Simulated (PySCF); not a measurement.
Gas-phase reaction: 2 Ag2 + 2 CF4 ⇌ 4 AgF + C2F4

Method: PySCF energies plus ideal-gas RRHO corrections (1 bar). † marks an energy on the PBE0/def2-TZVP geometry and frequencies. MP2 and CCSD(T) freeze the core. All species are closed-shell singlets. Ag: scalar-relativistic def2 core potential, no spin-orbit coupling. MP2 isn't extrapolated to the basis-set limit. CCSD(T) isn't extrapolated to the basis-set limit. Warning, large T1 diagnostic: AgF (CCSD(T)/def2-SVP†, CCSD(T)/def2-TZVPP†).

```csv
level,"ΔH°(298 K), kJ"
CCSD(T)/def2-SVP†,626
CCSD(T)/def2-TZVPP†,___
HF/def2-TZVP†,___
M06-2X/def2-TZVP†,536
MP2/def2-SVP†,654
MP2/def2-TZVPP†,575
PBE/def2-TZVP†,___
PBE0/def2-SVP†,644
r2SCAN/def2-TZVP†,559
ωB97M-V/def2-TZVP†,___
```

**Question.** Complete the blanks.

**Answer.** 
- CCSD(T)/def2-TZVPP†, ΔH°(298 K), kJ: 535
- HF/def2-TZVP†, ΔH°(298 K), kJ: 490
- PBE/def2-TZVP†, ΔH°(298 K), kJ: 536
- ωB97M-V/def2-TZVP†, ΔH°(298 K), kJ: 495
